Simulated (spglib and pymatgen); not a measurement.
CoH2Cl2O in Pnma

Space group Pnma (No. 62); a = 8.8809 Å, b = 3.5747 Å, c = 11.4753 Å, α = 90.00°, β = 90.00°, γ = 90.00°

```json
[
 {"atom": "Co", "site": "4c", "symmetry": ".m.", "x": "0.1793", "y": "0.2500", "z": "0.9813"},
 {"atom": "H", "site": "4c", "symmetry": ".m.", "x": "0.1911", "y": "0.7500", "z": "0.2684"},
 {"atom": "H", "site": "4c", "symmetry": ".m.", "x": "0.0549", "y": "0.7500", "z": "0.3612"},
 {"atom": "Cl", "site": "4c", "symmetry": ".m.", "x": "0.1941", "y": "0.2500", "z": "0.5912"},
 {"atom": "Cl", "site": "4c", "symmetry": ".m.", "x": "0.4657", "y": "0.2500", "z": "0.3774"},
 {"atom": "O", "site": "4c", "symmetry": ".m.", "x": "0.1649", "y": "0.7500", "z": "0.3519"}
]
```

### Question
Generate every atomic position in the conventional cell.

### Answer
24 atoms, in fractional coordinates:

| atom | x | y | z |
|---|---|---|---|
| Co | 0.1793 | 0.2500 | 0.9813 |
| Co | 0.3207 | 0.7500 | 0.4813 |
| Co | 0.6793 | 0.2500 | 0.5187 |
| Co | 0.8207 | 0.7500 | 0.0187 |
| H | 0.1911 | 0.7500 | 0.2684 |
| H | 0.3089 | 0.2500 | 0.7684 |
| H | 0.6911 | 0.7500 | 0.2316 |
| H | 0.8089 | 0.2500 | 0.7316 |
| H | 0.0549 | 0.7500 | 0.3612 |
| H | 0.4451 | 0.2500 | 0.8612 |
| H | 0.5549 | 0.7500 | 0.1388 |
| H | 0.9451 | 0.2500 | 0.6388 |
| Cl | 0.1941 | 0.2500 | 0.5912 |
| Cl | 0.3059 | 0.7500 | 0.0912 |
| Cl | 0.6941 | 0.2500 | 0.9088 |
| Cl | 0.8059 | 0.7500 | 0.4088 |
| Cl | 0.0343 | 0.7500 | 0.8774 |
| Cl | 0.4657 | 0.2500 | 0.3774 |
| Cl | 0.5343 | 0.7500 | 0.6226 |
| Cl | 0.9657 | 0.2500 | 0.1226 |
| O | 0.1649 | 0.7500 | 0.3519 |
| O | 0.3351 | 0.2500 | 0.8519 |
| O | 0.6649 | 0.7500 | 0.1481 |
| O | 0.8351 | 0.2500 | 0.6481 |

The structure is the DFT-relaxed one (GGA, GGA+U or r2SCAN) of Materials Project entry mp-1192030. By spglib and pymatgen, symprec 0.01 Å.
